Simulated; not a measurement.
Output of an unnamed-code run (abridged):

```
WARN output.stress: scf.convergence.dr2_threshold = 1e-7 eV (the SCF's general default) is looser than the 1e-9 eV advised for a printed stress (1e-10 eV for …
WARN output.stress: scf.exx.energy_threshold = 1e-6 eV is looser than the 1e-7 eV advised for a stress under a hybrid functional (1e-8 eV for each atom of the …
WARN dft: RAYON_NUM_THREADS=1 ignored (pool sized by the plan → 1); use --threads N
Pseudopotentials: kind: paw
Pseudopotential: Rb, paw, valence charge 9
Pseudopotential: Na, paw, valence charge 9
Pseudopotential: Cr, paw, valence charge 14
Pseudopotential: F, paw, valence charge 7
Crystal: 10 atoms, lattice volume = 160.475 Å³
Basis set: ecut = 420 eV, 3119 PW (Γ), exchange–correlation on 90×90×90 points (8 copies of the dense FFT grid, shifted against one another)
Bands: 53, of which v1, the nominal top of the filled ones, is band 42 counted from 1 (41 counted from 0)
Symmetry: 48 space group operations
Space group: Fm-3m (ITA 225), of the structure as read, at distance tolerance 5.4e-5 Å
   [... lines left out ...]
PAW frozen core: Na, regenerated for the run's functional, and the local potential with it
PAW frozen core: Cr, regenerated for the run's functional, and the local potential with it
PAW frozen core: F, regenerated for the run's functional, and the local potential with it
Initial density: superposition of atomic densities (chi_scale 0.1, normalization cell, long waves kept (reshape's long-wave potential 0.01 eV rms))
Starting moments: Σ|m| = 3 μB on 1 of 10 sites
Initial wavefunctions: pseudopotential atomic-orbital guess
Eigensolver: davidson
Functional: x = pbe(κ = 0.804, μ = 0.2195149727645171), c = pbe(β = 0.06672455060314922), warm-up for x = pbe(κ = 0.804, μ = 0.2195149727645171) + 0.25 (exact − pbe) at short range (hse, ω = 0.20786987370883472 Å⁻¹), c = pbe(β = [...]
iter 1 solved again at ethr=4.59e-2 eV; its pass at ethr=1.00e-1 eV (dr2=3.81e1 eV) is discarded
   [... inner SCF lines left out ...]
SCF 1 stopped early in 9 iterations: F = -16260.679498 eV  dr2 = 5.42e-5
Functional: x = pbe(κ = 0.804, μ = 0.2195149727645171) + 0.25 (exact − pbe) at short range (hse, ω = 0.20786987370883472 Å⁻¹), c = pbe(β = 0.06672455060314922); HSE06 as pw.x's `hse` composes it (authors' and Libxc's form: `xc: wpbeh`)
Exchange kernel: α = 0.2500, screened, ω = 0.2079 Å⁻¹, Wigner–Seitz truncation, v(0) = 1040.0632 eV·Å³, q-mesh 3×3×3, nearest image of the exchange supercell L = 18.30 Å, pair-density grid 25×25×25, without the augmentation charges, whose exchange [...]
SCF 2 stopped early in 7 iterations: F = -16264.727935 eV  dr2 = 2.66e-6
hybrid outer 1: dexx = +5.191e-2 eV, tail = 1.54e-4 eV
Exchange kernel: α = 0.2500, screened, ω = 0.2079 Å⁻¹, Wigner–Seitz truncation, v(0) = 1040.0632 eV·Å³, q-mesh 3×3×3, nearest image of the exchange supercell L = 18.30 Å, pair-density grid 25×25×25, without the augmentation charges, whose exchange [...]
SCF 3 converged in 7 iterations: F = -16264.727461 eV  dr2 = 1.58e-10
hybrid outer 2: dexx = +2.558e-6 eV, tail = 8.27e-8 eV, Δε = 6.15e-3 eV (about 1.59e-4 eV left of the loop's levels), ΔF = 2.44e-2 eV/Å (tail 2.96e-3)
Exchange kernel: α = 0.2500, screened, ω = 0.2079 Å⁻¹, Wigner–Seitz truncation, v(0) = 1040.0632 eV·Å³, q-mesh 3×3×3, nearest image of the exchange supercell L = 18.30 Å, pair-density grid 25×25×25, without the augmentation charges, whose exchange [...]
SCF 4 converged in 4 iterations: F = -16264.727461 eV  dr2 = 2.90e-10
hybrid outer 3: dexx = +4.725e-9 eV, tail = 7.30e-10 eV, Δε = 2.29e-4 eV (about 2.64e-5 eV left of the loop's levels), ΔF = 3.50e-4 eV/Å (tail 1.32e-4)
Stability not checked (fock_operator)
hybrid SCF converged: 3 outer / 18 inner (+9 warm-up), last move |dexx| = 4.72e-9 eV, tail = 7.30e-10 eV
Magnetization: 3.0000 μB (43.0000 up, 40.0000 down)
Absolute magnetization: 3.1904 μB (∫|ρ↑−ρ↓|, with the PAW one-centre terms)
Spin contamination: 0.0133 ħ² per cell (⟨S²⟩ above its minimum at these occupations)
Per-site moments (μB) at R_I (Å): [(-0.00021863476704172042, 1.2604559675814389), (-0.0002186347670418499, 1.2604559675814389), (-0.0007636111458646179, 0.96726123125775), (2.489681948721102, 0.8119044812422498), (0.008504046496251352, [...]
Free energy (F): -16264.727461 eV
Frozen-core exchange: fock
Harris-Foulkes:  -16264.727461 eV  (|F-HF|=2.47e-10)
Internal energy: -16264.727461 eV  (E = F + TS)
E sigma→0 (E₀):  -16264.727461 eV
Fermi energy:    4.776592 eV
--- Per-component energies (eV) ---
  E_band       = -1065.633991
  E_kinetic    = 2094.767929
  E_local      = -8402.521219  (includes V_loc(G=0)·N_el)
  E_nonlocal   = 970.609206
  E_hartree    = 3169.399273
  E_xc         = -736.850869
  E_vxc        = -887.788886  (∫ρ·V_xc dr)
  E_exx        = -299.524121  (= α·E_x^exact, valence–valence)
  E_paw        = -7785.662599  (= ΣΔE_a)
  E_vpaw       = -580.464045  (= ΣTr[D̂ρ^β])
  E_aug_tail   = 0.012941  (compensation charges beyond the density's cutoff)
  E_ewald      = -5273.813472
  E_core_change = -1.144532  (= ΣΔE_core)
  E_smearing   = -0.000000  (= −TS)
  E_closure    = 0.000001  (closes the sum)
  Σ components = -16264.727461   (vs F -16264.727461, Δ=1.82e-12)
--- Forces (eV/Å), atoms counted from 1 ---
  atom   1  Rb     0.00000000     0.00000000     0.00000000
  atom   2  Rb    -0.00000000    -0.00000000     0.00000000
  atom   3  Na     0.00000000     0.00000000     0.00000000
  atom   4  Cr     0.00000000    -0.00000000     0.00000000
  atom   5  F      0.00000000     0.69780148    -0.00000000
   [... lines left out ...]
--- Stress (GPa, compression-positive) ---
       -3.868172      -0.000000       0.000000
        0.000000      -3.868172      -0.000000
       -0.000000       0.000000      -3.868172
  P = ⅓ Tr σ = -3.8682 GPa (-38.682 kbar)
  The stress holds the Pulay correction. Without it, at fixed plane waves, as pw.x and ABINIT print it: P = -4.0976 GPa
--- Band table (eV; the first three rows and the last of 8) ---
  k-point 0 ↑: bands = ["-74.4503", "-50.1281", "-44.2834", "-44.2834", "-44.2834", "-23.2184", "-23.1285", "-21.0954", "-20.8898", "-20.8898", "-20.8898", "-20.7399", "-20.7399", "-20.1546", "-20.1546", "-20.1546", "-6.4021", "-6.4021", "-6.4021", [...]
  k-point 1 ↑: bands = ["-74.4503", "-50.1281", "-44.2834", "-44.2834", "-44.2833", "-23.1863", "-23.1415", "-21.1714", "-20.9016", "-20.9016", "-20.8080", "-20.7265", "-20.7265", "-20.1982", "-20.1576", "-20.1576", "-6.2948", "-6.2948", "-6.1834", [...]
  k-point 2 ↑: bands = ["-74.4503", "-50.1281", "-44.2834", "-44.2834", "-44.2834", "-23.1823", "-23.1385", "-21.1309", "-20.8946", "-20.8946", "-20.8706", "-20.7552", "-20.7374", "-20.1689", "-20.1548", "-20.1548", "-6.2907", "-6.2907", "-6.1469", [...]
  k-point 3 ↓: bands = ["-70.6098", "-50.1293", "-40.1596", "-40.1595", "-40.1595", "-23.1575", "-23.1571", "-21.1336", "-20.8848", "-20.8576", "-20.7913", "-20.7628", "-20.6940", "-20.1791", "-20.1537", "-20.1467", "-6.2186", "-6.2102", "-6.1519", [...]
```

The structure:

```
CELL_PARAMETERS angstrom
      0.00000     4.31313     4.31313
      4.31313     0.00000     4.31313
      4.31313     4.31313     0.00000
ATOMIC_POSITIONS crystal
  Rb 0.75000 0.75000 0.75000
  Rb 0.25000 0.25000 0.25000
  Na 0.50000 0.50000 0.50000
  Cr 0.00000 0.00000 0.00000
  F  0.77183 0.22817 0.77183
  F  0.22817 0.77183 0.22817
  F  0.77183 0.22817 0.22817
  F  0.22817 0.77183 0.77183
  F  0.77183 0.77183 0.22817
  F  0.22817 0.22817 0.77183
```
Moments meant for the start (each program seeds them in its own way; μB, in the order of the atoms Rb Rb Na Cr F F F F F F): 0.0 0.0 0.0 3.0 0.0 0.0 0.0 0.0 0.0 0.0.

Task: What input produced this log?

Result: Other spellings and defaults could give the same log, and not every line can be read from it. The input that was run (DFT, HSE06, plane waves, default PAW files made with PBE):

Input for the unnamed code:
```yaml
crystal:
  lattice:
    - [0.000000, 4.313129, 4.313129]
    - [4.313129, 0.000000, 4.313129]
    - [4.313129, 4.313129, 0.000000]
  atoms:
    - { symbol: Rb, position: [0.750000, 0.750000, 0.750000] }
    - { symbol: Rb, position: [0.250000, 0.250000, 0.250000] }
    - { symbol: Na, position: [0.500000, 0.500000, 0.500000] }
    - { symbol: Cr, position: [0.000000, 0.000000, 0.000000], spin: 3.0 }
    - { symbol: F, position: [0.771830, 0.228170, 0.771830] }
    - { symbol: F, position: [0.228170, 0.771830, 0.228170] }
    - { symbol: F, position: [0.771830, 0.228170, 0.228170] }
    - { symbol: F, position: [0.228170, 0.771830, 0.771830] }
    - { symbol: F, position: [0.771830, 0.771830, 0.228170] }
    - { symbol: F, position: [0.228170, 0.228170, 0.771830] }
basis:
  ecutwfc: 420.0
kpoints:
  mp_grid: { grid: [3, 3, 3] }
hamiltonian:
  xc: hse06
  pseudopotentials: { kind: paw }
magnetization:
  spin_polarized: true
scf:
  occupations: { method: fermi_dirac, width: 0.02 }
output:
  forces: true
  eigenvalues: true
  stress: true
```

The starting cell comes from a database of computed structures (which also holds hypothetical and non-ambient phases and stackings), without a prior relaxation at this level. Its lattice was rescaled by a random factor within 2.5 % of one. With one magnetic atom in the cell only a parallel order is possible. With a pressure of about -4 GPa the cell is away from its equilibrium volume at this level. The unnamed code's pressure includes its estimate of the finite-basis (Pulay) stress.

The unnamed code is a first-principles code.
